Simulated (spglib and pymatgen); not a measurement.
```
CELL_PARAMETERS angstrom
      6.03811     0.00000     0.00000
      0.00000     5.77310     0.00000
     -0.82959     0.00000     5.75828
ATOMIC_POSITIONS crystal
  Bi 0.69976 0.48056 0.28940
  Bi 0.30024 0.51944 0.71060
  Bi 0.30024 0.98056 0.21060
  Bi 0.69976 0.01944 0.78940
  O  0.53064 0.75251 0.01041
  O  0.46936 0.24749 0.98959
  O  0.46936 0.25251 0.48959
  O  0.53064 0.74749 0.51041
  F  0.93924 0.18388 0.13521
  F  0.06076 0.81612 0.86479
  F  0.06076 0.68388 0.36479
  F  0.93924 0.31612 0.63521
```

### Question
Give the reciprocal lattice vectors (with 2π) and the volume of the Brillouin zone.

### Answer
rows in 1/Å:
```
1.0406  0.0000  0.1499
0.0000  1.0884  0.0000
0.0000  0.0000  1.0912
```

Zone volume 1.236 Å⁻³.

### Question
How many irreducible k-points remain of a Γ-centred 4×4×4 mesh, with time reversal?

### Answer
30 of 64.

The structure is the DFT-relaxed one (GGA, GGA+U or r2SCAN) of Materials Project entry mp-753478. By spglib and pymatgen, symprec 0.01 Å.
